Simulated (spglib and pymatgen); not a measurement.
## Nb$_{2}$AlB$_{6}$: one structure

```
CELL_PARAMETERS angstrom
      3.03185     0.00000     0.00000
     -1.51592     2.62566     0.00000
      0.00000     0.00000    10.27019
ATOMIC_POSITIONS crystal
  Al 0.00000 0.00000 0.00000
  Nb 0.00000 0.00000 0.66567
  Nb 0.00000 0.00000 0.33433
  B  0.33333 0.66667 0.84333
  B  0.66667 0.33333 0.15667
  B  0.66667 0.33333 0.84333
  B  0.33333 0.66667 0.15667
  B  0.33333 0.66667 0.50000
  B  0.66667 0.33333 0.50000
```

Problem. Give the reciprocal lattice vectors (with 2π) and the volume of the Brillouin zone.

Solution. rows in 1/Å:
```
2.0724  1.1965  0.0000
0.0000  2.3930  0.0000
0.0000  0.0000  0.6118
```

Zone volume 3.034 Å⁻³.

Problem. How many irreducible k-points remain of a Γ-centred 12×12×4 mesh, with time reversal?

Solution. 57 of 576.

Problem. Which high-symmetry points and path would a band plot use?

Solution. Several could match; the one computed here: the path of Hinuma et al. (seekpath, lattice type hP2): Γ–M, M–K, K–Γ, Γ–A, A–L, L–H, H–A, L–M, H–K.

```
point      k1      k2      k3
-----  ------  ------  ------
Γ      0.0000  0.0000  0.0000
M      0.5000  0.0000  0.0000
K      0.3333  0.3333  0.0000
A      0.0000  0.0000  0.5000
L      0.5000  0.0000  0.5000
H      0.3333  0.3333  0.5000
```

The structure is the DFT-relaxed one (GGA, GGA+U or r2SCAN) of Materials Project entry mp-1220697. Worked out with spglib and pymatgen to 0.01 Å.
